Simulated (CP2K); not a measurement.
Band structure of CuInSe₂ (I-42d, 8 atoms in the cell).

```
CuInSe2
1.0
    6.97994     0.00000     0.00000
    2.35871     6.56933     0.00000
   -4.66932    -3.28466     4.01596
In Cu Se
2 2 4
Direct
  0.50000   0.50000   0.00000
  0.25000   0.75000   0.50000
  0.00000   0.00000   0.00000
  0.75000   0.25000   0.50000
  0.87500   0.89500   0.52000
  0.10500   0.62500   0.98000
  0.37500   0.35500   0.48000
  0.64500   0.12500   0.02000
```

Method of the run: CP2K 2026.2 with PBE, GPW, DZVP-MOLOPT-PBE-GTH basis, GTH-PBE potentials (POTENTIAL_UZH).

Settings: CUTOFF = 600 Ry; REL_CUTOFF = 50 Ry; SMEAR/METHOD = FERMI_DIRAC; ELECTRONIC_TEMPERATURE = 116.05 K; KPOINTS/SCHEME = MONKHORST-PACK 3 3 3; XC_FUNCTIONAL = PBE; In/BASIS_SET = DZVP-MOLOPT-PBE-GTH-q13; In/POTENTIAL = GTH-PBE-q13; Cu/BASIS_SET = DZVP-MOLOPT-PBE-GTH-q11; Cu/POTENTIAL = GTH-PBE-q11; Se/BASIS_SET = DZVP-MOLOPT-PBE-GTH-q6; Se/POTENTIAL = GTH-PBE-q6; METHOD = GPW; EPS_DEFAULT = 1e-10.

The starting cell has typed, rounded lattice constants, without a prior relaxation at this level. Its lattice was rescaled by a random factor within 2.5 % of one. Spin polarisation is off. Values carry the incompleteness of an atom-centred basis. The run gives no clean gap (levels at the Fermi energy touch, overlap or are partly filled at this smearing), which alone does not show that the compound is a metal.

Levels in eV from the Fermi level, bands 33 to 38:
```csv
point,33,34,35,36,37,38
Γ,-1.56,-0.08,-0.02,-0.02,0.01,1.84
X,-0.83,-0.83,-0.51,-0.51,1.15,1.15
Y,-0.86,-0.86,-0.70,-0.70,1.42,1.42
S,-1.40,-1.12,-0.76,-0.64,2.16,2.35
Z,-1.18,-1.18,-0.91,-0.91,1.81,1.81
S1,-1.40,-1.12,-0.76,-0.64,2.16,2.35
N,-1.26,-1.22,-1.11,-0.57,2.25,2.66
P,-0.83,-0.83,-0.68,-0.68,1.54,1.54
Y1,-0.86,-0.86,-0.70,-0.70,1.42,1.42
```

No band crosses the Fermi level by more than 0.03 eV along this path.

Higher empty bands are left out: an atom-centred basis made for the valence describes them poorly.
